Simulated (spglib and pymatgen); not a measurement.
BiPPbO$_{5}$ in P-1

Space group P-1 (No. 2); a = 5.9139 Å, b = 7.1014 Å, c = 7.1062 Å, α = 107.15°, β = 109.09°, γ = 101.52°

```tsv
atom	site	symmetry	x	y	z
Bi	2i	1	0.6170	0.2686	0.5576
P	2i	1	0.8210	0.3439	0.1417
Pb	2i	1	0.1674	0.1088	0.8221
O	2i	1	0.7417	0.0017	0.5271
O	2i	1	0.0646	0.4166	0.7153
O	2i	1	0.3423	0.6889	0.0946
O	2i	1	0.6347	0.2308	0.2180
O	2i	1	0.0377	0.2491	0.1573
```

**Question.** Expand the sites to the full conventional cell.

**Answer.** 16 atoms, in fractional coordinates:

```
atom       x       y       z
----  ------  ------  ------
Bi    0.3830  0.7314  0.4424
Bi    0.6170  0.2686  0.5576
P     0.1790  0.6561  0.8583
P     0.8210  0.3439  0.1417
Pb    0.1674  0.1088  0.8221
Pb    0.8326  0.8912  0.1779
O     0.2583  0.9983  0.4729
O     0.7417  0.0017  0.5271
O     0.0646  0.4167  0.7153
O     0.9354  0.5833  0.2847
O     0.3423  0.6889  0.0946
O     0.6577  0.3111  0.9054
O     0.3653  0.7692  0.7820
O     0.6347  0.2308  0.2180
O     0.0377  0.2491  0.1573
O     0.9623  0.7509  0.8427
```

Structure: Materials Project mp-556878, relaxed with DFT. Worked out with spglib and pymatgen to 0.01 Å.
